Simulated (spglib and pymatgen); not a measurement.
```yaml
crystal:
  lattice:
    - [-4.71845, 4.71845, 4.71845]
    - [4.71845, -4.71845, 4.71845]
    - [4.71845, 4.71845, -4.71845]
  atoms:
    - { symbol: Sn, position: [0.00000, 0.00000, 0.67030] }
    - { symbol: Sn, position: [0.00000, 0.00000, 0.32970] }
    - { symbol: Sn, position: [0.00000, 0.32970, 0.00000] }
    - { symbol: Sn, position: [0.00000, 0.67030, 0.00000] }
    - { symbol: Sn, position: [0.32970, 0.32970, 0.32970] }
    - { symbol: Sn, position: [0.67030, 0.67030, 0.67030] }
    - { symbol: Sn, position: [0.32970, 0.00000, 0.00000] }
    - { symbol: Sn, position: [0.67030, 0.00000, 0.00000] }
    - { symbol: Sn, position: [0.25000, 0.75000, 0.50000] }
    - { symbol: Sn, position: [0.75000, 0.25000, 0.50000] }
    - { symbol: Sn, position: [0.50000, 0.25000, 0.75000] }
    - { symbol: Sn, position: [0.50000, 0.75000, 0.25000] }
    - { symbol: Sn, position: [0.75000, 0.50000, 0.25000] }
    - { symbol: Sn, position: [0.25000, 0.50000, 0.75000] }
    - { symbol: Ir, position: [0.65797, 0.00000, 0.65797] }
    - { symbol: Ir, position: [0.34203, 0.00000, 0.34203] }
    - { symbol: Ir, position: [0.00000, 0.34203, 0.34203] }
    - { symbol: Ir, position: [0.00000, 0.65797, 0.65797] }
    - { symbol: Ir, position: [0.65797, 0.65797, 0.00000] }
    - { symbol: Ir, position: [0.34203, 0.34203, 0.00000] }
```

Task: Compute the reciprocal basis b1, b2, b3 (a_i·b_j = 2π δ_ij).

Result: rows in 1/Å:
```
0.0000  0.6658  0.6658
0.6658  0.0000  0.6658
0.6658  0.6658  0.0000
```

Zone volume 0.5903 Å⁻³.

Task: How many irreducible k-points remain of a Γ-centred 8×8×8 mesh, with time reversal?

Result: 29 of 512.

Task: Which high-symmetry points and path would a band plot use?

Result: This is not unique; one that fits is the path of Hinuma et al. (seekpath, lattice type cI1): Γ–H, H–N, N–Γ, Γ–P, P–H, P–N.

```csv
point,k1,k2,k3
Γ,0.0000,0.0000,0.0000
H,0.5000,-0.5000,0.5000
N,0.0000,0.0000,0.5000
P,0.2500,0.2500,0.2500
```

Structure: Materials Project mp-22040, relaxed with DFT. Analysis: spglib and pymatgen, 0.01 Å.
